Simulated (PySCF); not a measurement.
GeH3O4, SMILES [Ge]([OH])([O])([OH])[OH] (connectivity only; charge and spin as stated), charge -1, multiplicity 1.

Geometry optimised at B3LYP-D3(BJ)/def2-SVPD. The spin state was assumed, not searched. The isomer is the one that the SMILES or the coordinates give; other isomers of the formula were not compared. The values are those of a single conformer.

Two levels are set side by side: PBE/def2-SVPD (PySCF) and B3LYP/def2-SVPD (PySCF). Same geometry, gas phase. Differences are taken from unrounded values.

```json
[
 {"quantity": "orbital gap (eV)", "B3LYP": "5.24"},
 {"quantity": "highest occupied level (eV)", "B3LYP": "-1.93"},
 {"quantity": "lowest empty level (eV)", "B3LYP": "3.30"},
 {"quantity": "mean polarisability (bohr³)", "B3LYP": "58.2"}
]
```

Problem. What does PBE give, and how far is it from B3LYP? (Estimate from the structure and the level; the computed values follow.)

Solution. 
| quantity | PBE | PBE minus B3LYP |
|---|---|---|
| orbital gap (eV) | 3.58 | -1.66 |
| highest occupied level (eV) | -0.68 | 1.25 |
| lowest empty level (eV) | 2.90 | -0.41 |
| mean polarisability (bohr³) | 63.2 | 5.0 |

Without exact exchange PBE keeps part of each electron's self-repulsion, which lifts occupied levels and narrows the gap. Loosely held outer electrons make PBE densities more polarisable. Differences between two approximate levels are no errors against the true value.

Rough cost on one machine, each run with all the roots and properties that it gave: B3LYP against PBE within a factor of 2.
